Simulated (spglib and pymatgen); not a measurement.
```cif
data_Li8Sm8Sn8
_chemical_formula_sum 'Li8 Sm8 Sn8'
_space_group_name_H-M_alt 'P63mc'
_space_group_IT_number 186
_space_group_name_Hall 'P 6c -2c'
_cell_length_a 9.42594
_cell_length_b 9.42594
_cell_length_c 7.59359
_cell_angle_alpha 90.000
_cell_angle_beta 90.000
_cell_angle_gamma 120.000
loop_
_atom_site_label
_atom_site_type_symbol
_atom_site_symmetry_multiplicity
_atom_site_Wyckoff_symbol
_atom_site_fract_x
_atom_site_fract_y
_atom_site_fract_z
_atom_site_occupancy
Li1 Li 6 c 0.16683 0.33366 0.20980 1
Li2 Li 2 b 0.66667 0.33333 0.33015 1
Sm1 Sm 6 c 0.51174 0.02347 0.00590 1
Sm2 Sm 2 a 0.00000 0.00000 0.00139 1
Sn1 Sn 6 c 0.33346 0.16673 0.27107 1
Sn2 Sn 2 b 0.33333 0.66667 0.23717 1
```

Problem. How many optical modes are there at Γ, of which symmetry, and which show in IR and Raman spectra?

Solution. Point group 6mm, 24 atoms in the primitive cell, 72 modes. Γ = 9A1 + 3A2 + 9B1 + 3B2 + 12E1 + 12E2. Acoustic: A1 + E1. IR active: 8A1 + 11E1. Raman active: 8A1 + 11E1 + 12E2. Silent: 3A2 + 9B1 + 3B2. (Labels as in phonopy's character tables, standard setting.)

Structure: Materials Project mp-1190768, relaxed with DFT. Analysis: spglib and pymatgen, 0.01 Å.
